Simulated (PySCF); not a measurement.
Gas-phase reaction: 2 OH + 2 Al2O → 2 AlOH + Al2O2

Method: PySCF energies (xtb for GFN2) plus ideal-gas RRHO corrections (1 bar). Table values come from the NASA 1993 polynomials. After a fit of one offset per element over all species, the range-separated, M06-2X, PBE0/def2-QZVP and CCSD(T)/def2-TZVPP enthalpies, where run, lie to one side of the table for Al2O (-34 kJ/mol), Al2O2 (+36 kJ/mol): a fault of the table's entry, another state or a shared error of the levels is possible; this was not checked at source. S°(298 K) at PBE0/def2-TZVP differs from the NASA 1993 table for Al2O (+6 J/mol/K), AlOH (+24 J/mol/K), Al2O2 (-11 J/mol/K); whether the harmonic model or the table's entry is off was not settled. † marks an energy on the PBE0/def2-TZVP geometry and frequencies; other levels use their own. MP2 and CCSD(T) freeze the core. Open shells (unrestricted): OH (multiplicity 2, electronic degeneracy 4); the rest are closed-shell singlets. GFN2 has no spin-polarisation term. Spin-orbit splitting is ignored; it lowers the true energy and changes the entropy of OH. B3LYP is the form with VWN-RPA correlation. MP2 isn't extrapolated to the basis-set limit; its ΔH°(298 K) is -509.2 kJ in def2-SVP and -568.9 kJ in def2-TZVPP. CCSD(T) isn't extrapolated to the basis-set limit; its ΔH°(298 K) is -443.4 kJ in def2-SVP and -493.4 kJ in def2-TZVPP. The harmonic model lacks anharmonicity and excited electronic states, which grow with temperature; levels with a mode under 35 cm⁻¹ are left out. Strong static correlation: Al2O2. Soft modes under 120 cm⁻¹ make the harmonic entropy rough for Al2O, AlOH. The table's entry may be an old estimate for OH, Al2O, AlOH, Al2O2 (not checked at source). Warning, large T1 diagnostic: Al2O2 (CCSD(T)/def2-TZVPP†).

```csv
level,"ΔH°(298 K), kJ",minus table,"ΔG°(800 K), kJ"
table,-542.7,-,-409.5
B3LYP/def2-TZVP†,-469.3,73.4,-362.6
CCSD(T)/def2-TZVPP†,-493.4,49.3,-386.6
GFN2-xTB,-927.2,-384.5,-797.4
MP2/def2-SVP†,-509.2,33.5,-402.5
MP2/def2-TZVPP†,-568.9,-26.2,-462.1
PBE0/def2-QZVP†,-480.5,62.2,-373.7
r2SCAN/def2-TZVP†,-520.8,21.9,-414.0
LDA/def2-TZVP†,-677.9,-135.2,-571.2
ωB97M-V/def2-TZVP†,-451.7,91.0,-345.0
```
